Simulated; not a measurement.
Input (B3LYP-D3(BJ)/def2-TZVP):

Input for the program:
```yaml
crystal:
  periodic: [false, false, false]
  atoms:
    - {symbol: O, position_ang: [0.03473276, 1.37121049, -0.15560271]}
    - {symbol: C, position_ang: [-0.00200346, 0.03729429, 0.36420643]}
    - {symbol: H, position_ang: [0.87645921, 1.77193603, 0.08647695]}
    - {symbol: H, position_ang: [0.00910207, 0.07921401, 1.46234454]}
    - {symbol: C, position_ang: [-1.31970711, -0.56309653, -0.08808575]}
    - {symbol: C, position_ang: [1.19986002, -0.76878590, -0.10984398]}
    - {symbol: H, position_ang: [-1.35501537, -0.61456154, -1.17813230]}
    - {symbol: H, position_ang: [1.21076781, -0.82473828, -1.20020714]}
    - {symbol: H, position_ang: [-2.15396266, 0.04997558, 0.25341600]}
    - {symbol: H, position_ang: [2.13534819, -0.30892154, 0.21970999]}
    - {symbol: H, position_ang: [-1.44042888, -1.57076510, 0.31269607]}
    - {symbol: H, position_ang: [1.17097078, -1.78429425, 0.29085725]}
basis:
  gaussian:
    orbitals: def2-TZVP
hamiltonian:
  xc: b3lyp
  dispersion: d3bj
phonons: {temperatures: {t_min: 298.15, t_max: 298.15, t_step: 100}}
```

Output:

```
Functional definition: B3LYP
integrals: 0.07 GiB planned
1043 factors; their error is unknown
mean field: 0.75 GiB planned
mean field evaluation 1: about -5279.4571 eV, gradient 7.4e1 eV
mean field evaluation 2: about -5269.5363 eV, gradient 9.9e1 eV
mean field evaluation 4: about -5291.0258 eV, gradient 5.7e0 eV
mean field evaluation 8: about -5291.0587 eV, gradient 5.8e-1 eV
mean field evaluation 16: about -5291.0591 eV, gradient 2.8e-5 eV
mean field -5291.05912761 eV, -194.4428365309 hartree, gradient 2.8e-5 eV, S^2 0.000000; 0 other end points of the search recorded, 0 dependent functions left out
the calculation of the forces begins
reference -5291.05939227 eV, -194.4428462569 hartree; 17, 17 occupied and 155, 155 virtual orbitals, 1043 factors
these checks for a lower state are left out or cut short: stability, starts, cluster_reference, orbital_swaps, neighbouring_geometries, increment
integrals: 0.07 GiB planned
1043 factors; their error is unknown
mean field: 0.75 GiB planned
mean field -5291.05898430 eV, -194.4428312643 hartree, gradient 1.8e-6 eV, S^2 0.000000; 0 other end points of the search recorded, 0 dependent functions left out
the calculation of the forces begins
reference -5291.05924898 eV, -194.4428409911 hartree; 17, 17 occupied and 155, 155 virtual orbitals, 1043 factors
these checks for a lower state are left out or cut short: stability, starts, cluster_reference, orbital_swaps, neighbouring_geometries, increment
integrals: 0.07 GiB planned
1043 factors; their error is unknown
mean field: 0.75 GiB planned
mean field -5291.05897635 eV, -194.4428309723 hartree, gradient 1.8e-6 eV, S^2 0.000000; 0 other end points of the search recorded, 0 dependent functions left out
the calculation of the forces begins
reference -5291.05924098 eV, -194.4428406973 hartree; 17, 17 occupied and 155, 155 virtual orbitals, 1043 factors
these checks for a lower state are left out or cut short: stability, starts, cluster_reference, orbital_swaps, neighbouring_geometries, increment
integrals: 0.07 GiB planned
1043 factors; their error is unknown
mean field: 0.75 GiB planned
mean field evaluation 32: about -5291.0850 eV, gradient 6.1e-1 eV
mean field -5291.05906036 eV, -194.4428340595 hartree, gradient 1.8e-6 eV, S^2 0.000000; 0 other end points of the search recorded, 0 dependent functions left out
the calculation of the forces begins
reference -5291.05932500 eV, -194.4428437851 hartree; 17, 17 occupied and 155, 155 virtual orbitals, 1043 factors
these checks for a lower state are left out or cut short: stability, starts, cluster_reference, orbital_swaps, neighbouring_geometries, increment
integrals: 0.07 GiB planned
1043 factors; their error is unknown
mean field: 0.75 GiB planned
mean field -5291.05896912 eV, -194.4428307066 hartree, gradient 1.8e-6 eV, S^2 0.000000; 0 other end points of the search recorded, 0 dependent functions left out
the calculation of the forces begins
reference -5291.05923379 eV, -194.4428404330 hartree; 17, 17 occupied and 155, 155 virtual orbitals, 1043 factors
these checks for a lower state are left out or cut short: stability, starts, cluster_reference, orbital_swaps, neighbouring_geometries, increment
integrals: 0.07 GiB planned
1043 factors; their error is unknown
mean field: 0.75 GiB planned
mean field -5291.05908918 eV, -194.4428351185 hartree, gradient 1.8e-6 eV, S^2 0.000000; 0 other end points of the search recorded, 0 dependent functions left out
the calculation of the forces begins
reference -5291.05935386 eV, -194.4428448454 hartree; 17, 17 occupied and 155, 155 virtual orbitals, 1043 factors
these checks for a lower state are left out or cut short: stability, starts, cluster_reference, orbital_swaps, neighbouring_geometries, increment
integrals: 0.07 GiB planned
[...]
mean field: 0.75 GiB planned
mean field -5291.05910606 eV, -194.4428357390 hartree, gradient 1.8e-6 eV, S^2 0.000000; 0 other end points of the search recorded, 0 dependent functions left out
the calculation of the forces begins
reference -5291.05937073 eV, -194.4428454654 hartree; 17, 17 occupied and 155, 155 virtual orbitals, 1043 factors
these checks for a lower state are left out or cut short: stability, starts, cluster_reference, orbital_swaps, neighbouring_geometries, increment
integrals: 0.07 GiB planned
1043 factors; their error is unknown
mean field: 0.75 GiB planned
mean field -5291.05910456 eV, -194.4428356841 hartree, gradient 1.8e-6 eV, S^2 0.000000; 0 other end points of the search recorded, 0 dependent functions left out
the calculation of the forces begins
reference -5291.05936921 eV, -194.4428454097 hartree; 17, 17 occupied and 155, 155 virtual orbitals, 1043 factors
these checks for a lower state are left out or cut short: stability, starts, cluster_reference, orbital_swaps, neighbouring_geometries, increment
integrals: 0.07 GiB planned
1043 factors; their error is unknown
mean field: 0.75 GiB planned
mean field -5291.05908278 eV, -194.4428348837 hartree, gradient 1.8e-6 eV, S^2 0.000000; 0 other end points of the search recorded, 0 dependent functions left out
the calculation of the forces begins
reference -5291.05934743 eV, -194.4428446093 hartree; 17, 17 occupied and 155, 155 virtual orbitals, 1043 factors
these checks for a lower state are left out or cut short: stability, starts, cluster_reference, orbital_swaps, neighbouring_geometries, increment
integrals: 0.07 GiB planned
1043 factors; their error is unknown
mean field: 0.75 GiB planned
mean field evaluation 448: about -5291.0591 eV, gradient 3.5e-4 eV
mean field -5291.05914035 eV, -194.4428369991 hartree, gradient 1.8e-6 eV, S^2 0.000000; 0 other end points of the search recorded, 0 dependent functions left out
the calculation of the forces begins
reference -5291.05940502 eV, -194.4428467255 hartree; 17, 17 occupied and 155, 155 virtual orbitals, 1043 factors
these checks for a lower state are left out or cut short: stability, starts, cluster_reference, orbital_swaps, neighbouring_geometries, increment
integrals: 0.07 GiB planned
1043 factors; their error is unknown
mean field: 0.75 GiB planned
mean field -5291.05901997 eV, -194.4428325752 hartree, gradient 1.8e-6 eV, S^2 0.000000; 0 other end points of the search recorded, 0 dependent functions left out
the calculation of the forces begins
reference -5291.05928459 eV, -194.4428422999 hartree; 17, 17 occupied and 155, 155 virtual orbitals, 1043 factors
these checks for a lower state are left out or cut short: stability, starts, cluster_reference, orbital_swaps, neighbouring_geometries, increment
integrals: 0.07 GiB planned
1043 factors; their error is unknown
mean field: 0.75 GiB planned
mean field -5291.05905629 eV, -194.4428339101 hartree, gradient 1.8e-6 eV, S^2 0.000000; 0 other end points of the search recorded, 0 dependent functions left out
the calculation of the forces begins
reference -5291.05932098 eV, -194.4428436374 hartree; 17, 17 occupied and 155, 155 virtual orbitals, 1043 factors
these checks for a lower state are left out or cut short: stability, starts, cluster_reference, orbital_swaps, neighbouring_geometries, increment
integrals: 0.07 GiB planned
1043 factors; their error is unknown
mean field: 0.75 GiB planned
mean field -5291.05910459 eV, -194.4428356850 hartree, gradient 1.8e-6 eV, S^2 0.000000; 0 other end points of the search recorded, 0 dependent functions left out
the calculation of the forces begins
reference -5291.05936926 eV, -194.4428454114 hartree; 17, 17 occupied and 155, 155 virtual orbitals, 1043 factors
these checks for a lower state are left out or cut short: stability, starts, cluster_reference, orbital_swaps, neighbouring_geometries, increment
integrals: 0.07 GiB planned
1043 factors; their error is unknown
mean field: 0.75 GiB planned
mean field -5291.05909846 eV, -194.4428354599 hartree, gradient 1.8e-6 eV, S^2 0.000000; 0 other end points of the search recorded, 0 dependent functions left out
the calculation of the forces begins
reference -5291.05936311 eV, -194.4428451855 hartree; 17, 17 occupied and 155, 155 virtual orbitals, 1043 factors
these checks for a lower state are left out or cut short: stability, starts, cluster_reference, orbital_swaps, neighbouring_geometries, increment
integrals: 0.07 GiB planned
1043 factors; their error is unknown
mean field: 0.75 GiB planned
mean field evaluation 480: about -5291.0851 eV, gradient 5.7e-1 eV
mean field -5291.05913781 eV, -194.4428369057 hartree, gradient 1.8e-6 eV, S^2 0.000000; 0 other end points of the search recorded, 0 dependent functions left out
the calculation of the forces begins
reference -5291.05940248 eV, -194.4428466322 hartree; 17, 17 occupied and 155, 155 virtual orbitals, 1043 factors
these checks for a lower state are left out or cut short: stability, starts, cluster_reference, orbital_swaps, neighbouring_geometries, increment
integrals: 0.07 GiB planned
1043 factors; their error is unknown
mean field: 0.75 GiB planned
mean field -5291.05908780 eV, -194.4428350681 hartree, gradient 1.8e-6 eV, S^2 0.000000; 0 other end points of the search recorded, 0 dependent functions left out
the calculation of the forces begins
reference -5291.05935245 eV, -194.4428447936 hartree; 17, 17 occupied and 155, 155 virtual orbitals, 1043 factors
these checks for a lower state are left out or cut short: stability, starts, cluster_reference, orbital_swaps, neighbouring_geometries, increment
integrals: 0.07 GiB planned
1043 factors; their error is unknown
mean field: 0.75 GiB planned
mean field -5291.05901432 eV, -194.4428323676 hartree, gradient 1.8e-6 eV, S^2 0.000000; 0 other end points of the search recorded, 0 dependent functions left out
the calculation of the forces begins
reference -5291.05927893 eV, -194.4428420918 hartree; 17, 17 occupied and 155, 155 virtual orbitals, 1043 factors
these checks for a lower state are left out or cut short: stability, starts, cluster_reference, orbital_swaps, neighbouring_geometries, increment
integrals: 0.07 GiB planned
1043 factors; their error is unknown
mean field: 0.75 GiB planned
mean field -5291.05906125 eV, -194.4428340924 hartree, gradient 1.8e-6 eV, S^2 0.000000; 0 other end points of the search recorded, 0 dependent functions left out
the calculation of the forces begins
reference -5291.05932596 eV, -194.4428438202 hartree; 17, 17 occupied and 155, 155 virtual orbitals, 1043 factors
these checks for a lower state are left out or cut short: stability, starts, cluster_reference, orbital_swaps, neighbouring_geometries, increment
integrals: 0.07 GiB planned
1043 factors; their error is unknown
mean field: 0.75 GiB planned
mean field evaluation 512: about -5291.0591 eV, gradient 8.6e-3 eV
mean field -5291.05910477 eV, -194.4428356917 hartree, gradient 1.8e-6 eV, S^2 0.000000; 0 other end points of the search recorded, 0 dependent functions left out
the calculation of the forces begins
reference -5291.05936945 eV, -194.4428454186 hartree; 17, 17 occupied and 155, 155 virtual orbitals, 1043 factors
these checks for a lower state are left out or cut short: stability, starts, cluster_reference, orbital_swaps, neighbouring_geometries, increment
integrals: 0.07 GiB planned
1043 factors; their error is unknown
mean field: 0.75 GiB planned
mean field -5291.05909872 eV, -194.4428354693 hartree, gradient 1.8e-6 eV, S^2 0.000000; 0 other end points of the search recorded, 0 dependent functions left out
the calculation of the forces begins
reference -5291.05936336 eV, -194.4428451945 hartree; 17, 17 occupied and 155, 155 virtual orbitals, 1043 factors
Total energy: -5291.38760044 eV, -194.4549076847 hartree
Atom 0 at     0.034733     1.371210    -0.155603 Å, force     0.001041     0.001054     0.000725 eV/Å
Atom 1 at    -0.002003     0.037294     0.364206 Å, force    -0.000745    -0.001021    -0.001984 eV/Å
Atom 2 at     0.876459     1.771936     0.086477 Å, force    -0.000443     0.000129    -0.000366 eV/Å
Atom 3 at     0.009102     0.079214     1.462345 Å, force     0.000156    -0.000053    -0.000579 eV/Å
Atom 4 at    -1.319707    -0.563097    -0.088086 Å, force     0.000055    -0.000071     0.000893 eV/Å
Atom 5 at     1.199860    -0.768786    -0.109844 Å, force     0.000036     0.000344     0.000888 eV/Å
Atom 6 at    -1.355015    -0.614562    -1.178132 Å, force     0.000360     0.000126     0.000282 eV/Å
Atom 7 at     1.210768    -0.824738    -1.200207 Å, force    -0.000344     0.000215     0.000252 eV/Å
Atom 8 at    -2.153963     0.049976     0.253416 Å, force    -0.000138    -0.000044    -0.000012 eV/Å
Atom 9 at     2.135348    -0.308922     0.219710 Å, force     0.000274    -0.000122    -0.000040 eV/Å
Atom 10 at    -1.440429    -1.570765     0.312696 Å, force    -0.000451    -0.000369    -0.000112 eV/Å
Atom 11 at     1.170971    -1.784294     0.290857 Å, force     0.000200    -0.000189     0.000052 eV/Å
Dipole moment:     0.242406    -0.157080     0.171473 e Å
Vibrations: 219.08 263.94 294.27 364.74 416.96 484.91 823.22 933.38 950.93 962.08 1086.95 1158.04 1188.56 1278.45 1375.82 1394.54 1412.76 1427.20 1482.60 1486.98 1496.88 1507.83 2964.96 3023.56 3038.78 3083.26 3096.92 3105.57 3112.36 3799.36 cm⁻¹, zero-point energy 2.928191 eV
```
